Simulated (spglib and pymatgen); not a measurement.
The cell below is in an arbitrary setting: basis, origin, orientation and order of atoms are not standard.

```
CELL_PARAMETERS angstrom
     -6.48658     0.92978     2.89672
     -3.62043    -0.98220    -1.80687
     -3.42058    -4.79112    -0.13679
ATOMIC_POSITIONS crystal
  As 0.75481 0.43513 0.78410
  As 0.20469 0.98525 0.28410
  Sn 0.47975 0.21019 0.78410
  Zn 0.97975 0.71019 0.28410
```

### Question
Find the space group, the conventional cell and the occupied Wyckoff positions.

### Answer
Tetragonal, point group -42m, Pearson symbol tP4; the primitive cell holds 4 atoms. Sites, in one of the equivalent choices of origin:

Space group P-4m2 (No. 115); a = 4.1638 Å, b = 4.1638 Å, c = 5.8305 Å, α = 90.00°, β = 90.00°, γ = 90.00°

```tsv
atom	site	symmetry	x	y	z
Zn	1a	-4m2	0.0000	0.0000	0.0000
Sn	1c	-4m2	0.5000	0.5000	0.5000
As	2g	2mm.	0.0000	0.5000	0.2249
```

Coordinates from mp-1215434 of the Materials Project (computed, not measured). (spglib and pymatgen; tolerance 0.01 Å.)
